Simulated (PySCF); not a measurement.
Gas-phase reaction: 3 CH₃SiH₃ → 3 SiH₄ + C₃H₆ (cyclic)

Energies from PySCF, thermal terms from the rigid-rotor harmonic-oscillator model, ideal gas at 1 bar. † marks an energy on the PBE0/def2-TZVP geometry and frequencies. MP2 freezes the core. All species are closed-shell singlets. MP2 isn't extrapolated to the basis-set limit.

ωB97X-V/def2-TZVP† gives ΔH°(298 K) = 219 kJ.

Task: What do PBE0/def2-QZVP†, LDA/def2-TZVP†, MP2/def2-SVP† give?

Result: PBE0/def2-QZVP†: 225 kJ; LDA/def2-TZVP†: 234 kJ; MP2/def2-SVP†: 199 kJ. For scale, ΔH°(298 K) is 219 kJ at this level, 227 kJ at ωB97M-V/def2-TZVP†, and runs from 29 to 234 kJ over the 20 levels computed.
